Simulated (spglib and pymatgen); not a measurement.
Space group P-42₁m (No. 113); a = 7.3443 Å, b = 7.3443 Å, c = 4.7923 Å, α = 90.00°, β = 90.00°, γ = 90.00°

| atom | site | symmetry | x | y | z |
|---|---|---|---|---|---|
| Dy | 4e | ..m | 0.1587 | 0.3413 | 0.5104 |
| Be | 4e | ..m | 0.1360 | 0.6360 | 0.0410 |
| Si | 2a | -4.. | 0.0000 | 0.0000 | 0.0000 |
| O | 2c | 2.mm | 0.0000 | 0.5000 | 0.1842 |
| O | 4e | ..m | 0.3595 | 0.1405 | 0.2913 |
| O | 8f | 1 | 0.1634 | 0.0809 | 0.8003 |

### Question
Compute the powder pattern for Cu Kα radiation (λ = 1.54184 Å).

### Answer
Simulated powder pattern, Cu Kα, λ = 1.54184 Å (kinematic, ideal powder, no thermal factors, no anomalous dispersion; the 30 strongest lines at most, above 1 %, up to 2θ = 90°):

```
2θ (°)  I/Imax (%)    hkl
------  ----------  -----
17.07          9.4  (110)
18.51           51  (001)
24.24          7.0  (200)
25.29           25  (111)
27.15           51  (210)
30.67           27  (201)
33.06          100  (211)
37.54           10  (002)
38.77           17  (310)
43.29           19  (311)
46.94           42  (212)
49.65          7.2  (400)
51.29           12  (410)
52.89           12  (330)
53.44           11  (401)
55.00           14  (411)
55.07           18  (312)
56.52           19  (331)
64.91           15  (213)
65.27          7.5  (412)
66.65          7.4  (332)
68.84          4.6  (520)
71.99           15  (521)
78.07          4.4  (600)
80.82          6.3  (413)
81.09          4.6  (601)
81.15           12  (522)
82.10          6.5  (333)
86.46          5.3  (214)
87.44          5.6  (541)
```

Structure: Materials Project mp-1213057, relaxed with DFT. (spglib and pymatgen; tolerance 0.01 Å.)
